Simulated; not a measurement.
DFT, PBE, plane waves, the program's default PAW files: Cu(111) slab of 6 layers, 1x1, C adatom, atoms displaced (Cu6C), unrelaxed, 7 atoms. Basis and mesh were picked for this test and aren't claimed converged.

```json
{
  "cell": "2.56, 2.56, 22.04 Å; 90, 90, 60°",
  "distance_to_the_nearest_atom": "2.12 to 2.53 Å",
  "task": "single point",
  "k mesh": "10×10×1",
  "hamiltonian.xc": "pbe",
  "kind_of_files": "paw",
  "scf.occupations.method": "fermi_dirac",
  "scf.occupations.width": "0.1 eV",
  "scf.initial_density.chi_scale": "0.1",
  "output.forces": "true",
  "binding of workers (--pin)": "off",
  "k-point pools (--kpoint-pools)": "1",
  "memory maximum (--max-ram)": "8GiB",
  "accuracy": "medium (default)",
  "basis.precision": "auto (default)",
  "basis.xc_grid": "2 (default)",
  "scf.eigensolver.kind": "auto (default)",
  "scf.convergence.dr2_threshold": "1e-07 (default)",
  "scf.lower_state_search": "light (default)",
  "k-points after symmetry": "52",
  "bands_at_the_start": "66",
  "electrons": "118",
  "plane waves at Γ": "2479",
  "cutoff (eV)": "420",
  "FFT grid": "18×18×150",
  "symmetry_operations": "1"
}
```

Settings of this run: scf.mixing.algorithm = broyden, scf.mixing.preconditioner = auto, scf.mixing.beta = 0.1, scf.algorithm = auto; 4 threads.

| iteration | dr2 (eV) | Hψ |
|---|---|---|
| 1 | 5.63e3 | 16754 |
| 2 | 4.41e3 | 6660 |
| 3 | 1.49e2 | 14409 |
| 4 | 1.50e2 | 4157 |
| 5 | 2.09e3 | 12596 |
| 6 | 2.23e3 | 10769 |
| 7 | 2.23e3 | 13327 |
| 8 | 2.19e3 | 8059 |
| 9 | 2.16e3 | 8046 |
| 10 | 2.16e3 | 4314 |
| 11 | 2.14e3 | 9735 |
| 12 | 2.07e3 | 6288 |
| 13 | 1.89e3 | 7870 |
| 14 | 3.75e2 | 19964 |
| … | … | … |
| 25 | 3.16e0 | 3475 |
| 26 | 1.13e0 | 4007 |
| 27 | 4.14e-1 | 4673 |
| 28 | 9.79e-1 | 5859 |
| 29 | 3.62e-1 | 4529 |
| 30 | 5.05e-2 | 4024 |
| 31 | 2.61e-2 | 7681 |
| 32 | 1.97e-2 | 4280 |
| … | … | … |
| 42 | 2.95e-6 | 6004 |
| 43 | 1.61e-6 | 5129 |
| 44 | 7.02e-7 | 5122 |
| 45 | 3.93e-7 | 6265 |
| 46 | 2.69e-7 | 4078 |
| 47 | 1.77e-7 | 4443 |
| 48 | 1.19e-7 | 3771 |
| 49 | 9.62e-8 | 11959 |

It converged after 49 SCF iterations (all cycles of the run, searches included).

Task: The cycle is slow. Which setting should be changed?

Result: This is not unique; one that fits is scf.mixing.beta = 0.3 (19 SCF iterations (all cycles of the run, searches included)), all else kept. The other changes of this size gave: scf.mixing.beta = not set (27); scf.mixing.beta = 1 (27); scf.mixing.beta = 0.7 (29). With more settings changed, the fewest of all runs of this system: scf.mixing.algorithm = auto (default), scf.mixing.beta = not set, scf.algorithm = direct_min (10). The first change moves the result by: energy under 0.001 meV/atom, forces (largest component) 0.37 meV/Å. Counts are of single runs.

Keys are those of the program.
